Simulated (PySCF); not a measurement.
Computed with PBE-D3(BJ)/def2-TZVP // r2SCAN-D4/def2-TZVP in PySCF 2.14.0. Gas-phase values, no solvent. One relaxed conformer stands for a flexible species; it need not be the lowest. Excitations are Tamm–Dancoff values on a coarser integration grid. The basis has no diffuse functions, so Rydberg states are missing or too high.

Reference species (SMILES): `[NH2][In]([F])[NH2]` (neutral, multiplicity 1).

- T1 excitation (TDA): 3.76 eV
- LUMO: -2.21 eV
- HOMO–LUMO gap: 4.01 eV

Changed species: `[NH2][In]([F])[F]` (1 of 3 F replaced by NH2; the reference has 2 of 3 F replaced by NH2).

Give the shifts of the T1 excitation (TDA), LUMO and HOMO–LUMO gap.

the T1 excitation (TDA) falls by 0.29 eV, to 3.47 eV; the LUMO falls by 1.02 eV, to -3.23 eV; the HOMO–LUMO gap falls by 0.19 eV, to 3.82 eV.
